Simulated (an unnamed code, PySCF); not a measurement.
Process, species as SMILES: C[SiH](C)[SiH2] → [CH2][SiH2]C[SiH3]
Geometries: B3LYP-D3(BJ)/def2-TZVP minima from the unnamed code, one conformer each, not searched for the lowest. Frequencies are from the unnamed code or PySCF.

Quantity: isomerisation energy (0 K, with B3LYP-D3(BJ) harmonic zero-point energies), in eV. Cores are frozen in the correlated levels unless marked. Open shells are spin-unrestricted. Spin-orbit coupling is left out. No relativistic terms. CBS marks a two-point X^-3 extrapolation of the correlation energy; Hartree-Fock from the larger set. The bracket is a focal-point correction in the basis named.

```csv
level,program,isomerisation energy (eV),minus last row
SVWN5/def2-TZVPD,unnamed code,0.80,0.34
revPBE-D4/def2-TZVPD,unnamed code + dftd4,0.68,0.22
PBE0/STO-3G,unnamed code,0.53,0.07
PBE0/6-31G*,unnamed code,0.71,0.25
r2SCAN0-D4/def2-TZVPD,unnamed code + dftd4,0.47,0.01
MP2/6-31G,unnamed code,1.07,0.61
MP2/cc-pVTZ,unnamed code,0.57,0.11
SCS-MP2/6-31G,unnamed code,1.06,0.60
SCS-MP2/cc-pVTZ,unnamed code,0.48,0.02
CCSD/STO-3G,unnamed code,0.26,-0.20
CCSD/cc-pV(T+d)Z,unnamed code,0.43,-0.03
"CCSD/CBS(cc-pV(T+d)Z,cc-pV(Q+d)Z)",unnamed code,0.41,-0.05
CCSD(T) with core electrons (1s frozen past Ne)/cc-pwCVTZ,unnamed code,0.47,0.01
"RI-MP2/CBS(aug-cc-pV(T+d)Z,aug-cc-pV(Q+d)Z)+[CCSD(T)-MP2]/aug-cc-pV(T+d)Z",unnamed code,0.46,0.00
"CCSD(T)/CBS(cc-pV(T+d)Z,cc-pV(Q+d)Z)",unnamed code,0.46,0.00
```
